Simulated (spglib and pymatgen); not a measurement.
Space group Cmcm (No. 63); a = 4.7321 Å, b = 16.0120 Å, c = 13.2733 Å, α = 90.00°, β = 90.00°, γ = 90.00°

| atom | site | symmetry | x | y | z |
|---|---|---|---|---|---|
| Yb | 8f | m.. | 0.0000 | 0.0982 | 0.5977 |
| Yb | 4c | m2m | 0.0000 | 0.0981 | 0.2500 |
| Co | 4c | m2m | 0.0000 | 0.2949 | 0.2500 |
| Sn | 8f | m.. | 0.0000 | 0.2448 | 0.0706 |
| Sn | 8f | m.. | 0.0000 | 0.5733 | 0.0769 |
| Sn | 4c | m2m | 0.0000 | 0.7313 | 0.2500 |
| Sn | 4c | m2m | 0.0000 | 0.4537 | 0.2500 |

Problem. List the strongest reflections for Cu Kα radiation (λ = 1.54184 Å).

Solution. Simulated powder pattern, Cu Kα, λ = 1.54184 Å (kinematic, ideal powder, no thermal factors, no anomalous dispersion; the 30 strongest lines at most, above 1 %, up to 2θ = 90°):

| 2θ (°) | I/Imax (%) | hkl |
|---|---|---|
| 22.97 | 3.8 | (023) |
| 25.15 | 3.0 | (130) |
| 28.17 | 2.4 | (113) |
| 32.38 | 100 | (133) |
| 33.45 | 1.6 | (114) |
| 33.58 | 18 | (060) |
| 33.80 | 7.8 | (150) |
| 35.13 | 1.7 | (044) |
| 36.48 | 5.7 | (152) |
| 38.03 | 22 | (200) |
| 39.43 | 6.0 | (063) |
| 40.79 | 16 | (006)+(045) |
| 50.02 | 2.5 | (083) |
| 51.63 | 11 | (260) |
| 53.83 | 8.2 | (066) |
| 53.98 | 3.5 | (156) |
| 55.15 | 2.7 | (190) |
| 55.94 | 4.3 | (263) |
| 56.99 | 12 | (206)+(245) |
| 59.29 | 9.3 | (193) |
| 64.52 | 2.4 | (283) |
| 65.18 | 13 | (333) |
| 66.47 | 2.9 | (158) |
| 67.80 | 8.1 | (266) |
| 68.98 | 8.2 | (139) |
| 70.82 | 2.2 | (196) |
| 81.33 | 2.4 | (400) |
| 85.07 | 3.4 | (393) |
| 86.60 | 2.0 | (2 12 3) |
| 88.57 | 2.2 | (199) |

The structure is the DFT-relaxed one (GGA, GGA+U or r2SCAN) of Materials Project entry mp-569975. Analysis: spglib and pymatgen, 0.01 Å.
